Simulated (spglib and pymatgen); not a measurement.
The cell below is in an arbitrary setting: basis, origin, orientation and order of atoms are not standard.

```yaml
crystal:
  lattice:
    - [-4.59591, -5.17021, 4.83973]
    - [2.32432, 7.56913, 2.92954]
    - [-8.03634, 8.48139, 8.79275]
  atoms:
    - { symbol: Br, position: [0.79088, 0.32766, 0.08830] }
    - { symbol: Br, position: [0.85292, 0.38970, 0.55728] }
    - { symbol: Br, position: [0.32190, 0.85868, 0.08830] }
    - { symbol: Br, position: [0.32190, 0.38970, 0.55728] }
    - { symbol: Br, position: [0.85292, 0.92072, 0.55728] }
    - { symbol: Br, position: [0.79088, 0.85868, 0.08830] }
    - { symbol: Cs, position: [0.32190, 0.87419, 0.57279] }
    - { symbol: Cs, position: [0.32190, 0.37419, 0.07279] }
    - { symbol: K, position: [0.32190, 0.12419, 0.82279] }
    - { symbol: Y, position: [0.32190, 0.62419, 0.32279] }
```

**Question.** Reduce this cell to its standard setting and name the space group.

**Answer.** Cubic, point group m-3m, Pearson symbol cF40; the primitive cell holds 10 atoms. Sites, in one of the equivalent choices of origin:

Space group Fm-3m (No. 225); a = 11.940 Å, b = 11.940 Å, c = 11.940 Å, α = 90.00°, β = 90.00°, γ = 90.00°

| atom | site | symmetry | x | y | z |
|---|---|---|---|---|---|
| K | 4b | m-3m | 0.5000 | 0.5000 | 0.5000 |
| Cs | 8c | -43m | 0.2500 | 0.2500 | 0.2500 |
| Y | 4a | m-3m | 0.0000 | 0.0000 | 0.0000 |
| Br | 24e | 4m.m | 0.0000 | 0.0000 | 0.2345 |

Structure: Materials Project mp-1112842, relaxed with DFT. (spglib and pymatgen; tolerance 0.01 Å.)
